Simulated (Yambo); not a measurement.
Yambo run on K$_{2}$HgO$_{2}$ (space group I4/mmm, No. 139). The wavefunctions come from this Quantum ESPRESSO step (PBEsol, PseudoDojo standard norm-conserving files, scalar-relativistic):

```
&CONTROL
  calculation = 'nscf'
  pseudo_dir = './pseudo'
  outdir = './out'
/
&SYSTEM
  ibrav = 0
  nat = 5
  ntyp = 3
  ecutwfc = 84.0
  ecutrho = 336.0
  occupations = 'fixed'
  force_symmorphic = .true.
  nbnd = 122
/
&ELECTRONS
  conv_thr = 5e-09
  diago_full_acc = .true.
  diago_thr_init = 1e-08
/
ATOMIC_SPECIES
O 15.9990 O.upf
K 39.0983 K.upf
Hg 200.5920 Hg.upf
CELL_PARAMETERS angstrom
 -1.952785000000   1.952785000000   7.000930000000
  1.952785000000  -1.952785000000   7.000930000000
  1.952785000000   1.952785000000  -7.000930000000
ATOMIC_POSITIONS crystal
O   0.858070000000   0.858070000000  -0.000000000000
O   0.141930000000   0.141930000000   0.000000000000
K   0.669450000000   0.669450000000  -0.000000000000
K   0.330550000000   0.330550000000   0.000000000000
Hg   0.000000000000   0.000000000000   0.000000000000
K_POINTS automatic
4 4 4 0 0 0
```

Yambo input:

```
rim_cut
gw0
dyson
el_el_corr
HF_and_locXC
ppa
em1d
RandQpts= 1000000
RandGvec= 1 Ry
EXXRLvcs= 84 Ry
VXCRLvcs= 336 Ry
Chimod= "HARTREE"
% BndsRnXp
 5 | 121 |
%
NGsBlkXp= 6 Ry
% LongDrXp
 1.0 | 1.0 | 1.0 |
%
PPAPntXp= 27.2114 eV
% GbndRnge
 1 | 121 |
%
GTermKind= "BG"
DysSolver= "n"
ExtendOut
% QPkrange
 1 | 1 | 25 | 26 |
 6 | 6 | 25 | 26 |
%
```

k points by index: 1 = Γ, 6 = N.

The o-*.qp file then holds:

```
#    K-point    Band    Eo [eV]    E [eV]    E-Eo [eV]    Vxc [eV]    Vnlxc [eV]    Sc|Eo [eV]    Sc|E [eV]    dSc/dw|Eo [eV]    Re(Z)    Im(Z)
#
    1    25    0.000000    -0.847180    -0.847180    -19.49890    -25.09208    4.505256    4.745999    -7.731146    0.778744    -0.001577
    1    26    2.140196    3.254975    1.114778    -15.44363    -11.81723    -2.291927    -2.511613    -5.362195    0.835381    -0.887579E-3
    6    25    -0.285065    -1.157750    -0.872685    -18.97887    -24.58416    4.484687    4.732604    -7.727719    0.778815    -0.002597
    6    26    2.184030    2.972258    0.788228    -9.979966    -6.816758    -2.235616    -2.374980    -4.810902    0.849763    -0.710974E-3
```
(The two width columns are left out.) Convergence of these settings isn't established.

Spin-orbit coupling is not included.

Geometry of the Materials Project entry, not relaxed at this level.
